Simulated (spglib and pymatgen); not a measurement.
# GdSnPd structure problem

```
CELL_PARAMETERS angstrom
      7.31311     0.00000     0.00000
      0.00000     4.65009     0.00000
      0.00000     0.00000     7.95465
ATOMIC_POSITIONS crystal
  Gd 0.51063 0.25000 0.20449
  Gd 0.48937 0.75000 0.79551
  Gd 0.98937 0.75000 0.70449
  Gd 0.01063 0.25000 0.29551
  Sn 0.69151 0.25000 0.58738
  Sn 0.30849 0.75000 0.41262
  Sn 0.80849 0.75000 0.08738
  Sn 0.19151 0.25000 0.91262
  Pd 0.79707 0.25000 0.91571
  Pd 0.20293 0.75000 0.08429
  Pd 0.70293 0.75000 0.41571
  Pd 0.29707 0.25000 0.58429
```

Q: Give it as an XYZ file.

A: 
```xyz
12
Lattice="7.3131 0.0000 0.0000 0.0000 4.6501 0.0000 0.0000 0.0000 7.9546" Properties=species:S:1:pos:R:3 pbc="T T T"
Gd     3.7343     1.1625     1.6266
Gd     3.5788     3.4876     6.3280
Gd     7.2354     3.4876     5.6040
Gd     0.0777     1.1625     2.3507
Sn     5.0571     1.1625     4.6724
Sn     2.2560     3.4876     3.2822
Sn     5.9126     3.4876     0.6951
Sn     1.4005     1.1625     7.2596
Pd     5.8291     1.1625     7.2842
Pd     1.4840     3.4876     0.6705
Pd     5.1406     3.4876     3.3068
Pd     2.1725     1.1625     4.6478
```

Coordinates from mp-1103503 of the Materials Project (computed, not measured). Worked out with spglib and pymatgen to 0.01 Å.
